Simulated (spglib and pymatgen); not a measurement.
# Yb(CdSb)2 in P-3m1

Space group P-3m1 (No. 164); a = 4.7177 Å, b = 4.7177 Å, c = 7.6041 Å, α = 90.00°, β = 90.00°, γ = 120.00°

```csv
atom,site,symmetry,x,y,z
Yb,1a,-3m.,0.0000,0.0000,0.0000
Cd,2d,3m.,0.3333,0.6667,0.3681
Sb,2d,3m.,0.6667,0.3333,0.2335
```

In a 2×2×2 supercell of the conventional cell, repeated periodically, the Yb atom at (0.0000, 0.0000, 0.0000) of the first cell is replaced by Sc; no atom relaxes.

Q: What space group results, and how do the sites split?

A: Trigonal, point group -3m (order 12, from 12), Pearson symbol hP40. Geometry alone; nothing is said of energy. Sites in one of the equivalent settings:

Space group P-3m1 (No. 164); a = b = 9.435 Å, c = 15.208 Å, α = β = 90.00°, γ = 120.00°

```
atom  site  symmetry       x       y       z
----  ----  --------  ------  ------  ------
Sc      1a      -3m.  0.0000  0.0000  0.0000
Yb      1b      -3m.  0.0000  0.0000  0.5000
Yb      3e     .2/m.  0.0000  0.5000  0.0000
Yb      3f     .2/m.  0.5000  0.5000  0.5000
Cd      6i       .m.  0.1667  0.3333  0.1840
Cd      6i       .m.  0.3333  0.1667  0.3160
Cd      2d       3m.  0.6667  0.3333  0.1840
Cd      2d       3m.  0.3333  0.6667  0.3160
Sb      6i       .m.  0.1667  0.3333  0.3832
Sb      6i       .m.  0.3333  0.1667  0.1168
Sb      2d       3m.  0.6667  0.3333  0.3832
Sb      2d       3m.  0.3333  0.6667  0.1168
```

Coordinates from mp-9257 of the Materials Project (computed, not measured). Analysis: spglib and pymatgen, 0.01 Å.
